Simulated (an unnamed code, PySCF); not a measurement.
C4H6N2, SMILES N#C/C=C\CN. Atoms are numbered in the order given.

```xyz
12

N      2.5109     0.8448    -0.5480
C      1.7801     0.0544    -0.1109
C      0.8942    -0.9257     0.4403
C     -0.4439    -0.8723     0.3087
C     -1.2197     0.1823    -0.4208
N     -2.3484     0.6238     0.3906
H      1.3672    -1.7472     0.9860
H     -1.0489    -1.6550     0.7779
H     -0.5343     0.9851    -0.7594
H     -1.6261    -0.2839    -1.3380
H     -2.9724     1.2147    -0.1572
H     -2.0203     1.1918     1.1721
```

The structure is a stationary point at B3LYP-D3(BJ)/def2-SVP. Other conformers were not sampled.

Two levels are set side by side: PBE-D3(BJ)/def2-SVP (unnamed code) and B3LYP-D3(BJ)/def2-SVP (unnamed code). Each level has its own optimised geometry; the coordinates shown are those of the second. Frequencies come from the Hessian of PySCF at each geometry. Differences are taken from unrounded values.

```tsv
quantity	B3LYP-D3(BJ)
mean bond length (Å)	1.213
bond N1–C2 (Å)	1.162
bond C2–C3 (Å)	1.431
bond C3–C4 (Å)	1.346
bond C4–C5 (Å)	1.499
bond C5–N6 (Å)	1.459
bond C3–H7 (Å)	1.094
bond C4–H8 (Å)	1.095
bond C5–H9 (Å)	1.109
bond C5–H10 (Å)	1.106
bond N6–H11 (Å)	1.019
bond N6–H12 (Å)	1.020
highest harmonic wavenumber (cm⁻¹)	3576
mean harmonic wavenumber (cm⁻¹)	1416
zero-point energy (kcal/mol)	60.74
```

Question: What does PBE-D3(BJ) give, and how far is it from B3LYP-D3(BJ)? (An estimate is asked for; the answer gives what the named calculation found.)

Answer: 
| quantity | PBE-D3(BJ) | PBE-D3(BJ) minus B3LYP-D3(BJ) |
|---|---|---|
| mean bond length (Å) | 1.220 | 0.007 |
| bond N1–C2 (Å) | 1.176 | 0.014 |
| bond C2–C3 (Å) | 1.429 | -0.002 |
| bond C3–C4 (Å) | 1.356 | 0.011 |
| bond C4–C5 (Å) | 1.499 | 0.000 |
| bond C5–N6 (Å) | 1.460 | 0.002 |
| bond C3–H7 (Å) | 1.102 | 0.009 |
| bond C4–H8 (Å) | 1.103 | 0.008 |
| bond C5–H9 (Å) | 1.119 | 0.010 |
| bond C5–H10 (Å) | 1.115 | 0.009 |
| bond N6–H11 (Å) | 1.027 | 0.008 |
| bond N6–H12 (Å) | 1.028 | 0.008 |
| highest harmonic wavenumber (cm⁻¹) | 3501 | -75 |
| mean harmonic wavenumber (cm⁻¹) | 1376 | -40 |
| zero-point energy (kcal/mol) | 59.02 | -1.72 |

Exact exchange shortens and stiffens bonds; PBE has none. Differences between two approximate levels are no errors against the true value.
